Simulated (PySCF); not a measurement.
Gas-phase reaction: CH2NH + 4 CH → C4H6 (butadiene) + HCN

Computed with PySCF (xtb for GFN2) and rigid-rotor harmonic-oscillator thermochemistry at 1 bar. † marks an energy on the PBE0/def2-TZVP geometry and frequencies; other levels use their own. Open shells (unrestricted): CH (multiplicity 2); the rest are closed-shell singlets. GFN2 has no spin-polarisation term. Spin-orbit splitting is ignored; it lowers the true energy and changes the entropy of CH. CH2NH: computed as isolated molecules; such fragments, hydroxides, amides, oligomers or adducts are transient or little studied in the gas. Warning, spin contamination: CH (PBE0/def2-SVP†, PBE0/def2-TZVP, ωB97M-V/def2-TZVP†).

PBE0/def2-SVP† gives ΔH°(298 K) = -2308 kJ.

### Question
What do PBE0/def2-TZVP, GFN2-xTB, ωB97M-V/def2-TZVP† give?

### Answer
PBE0/def2-TZVP: -2265 kJ; GFN2-xTB: -2547 kJ; ωB97M-V/def2-TZVP†: -2226 kJ. For scale, ΔH°(298 K) is -2308 kJ at this level, -2226 kJ at ωB97M-V/def2-TZVP†, and runs from -2602 to -2189 kJ over the 14 levels computed.
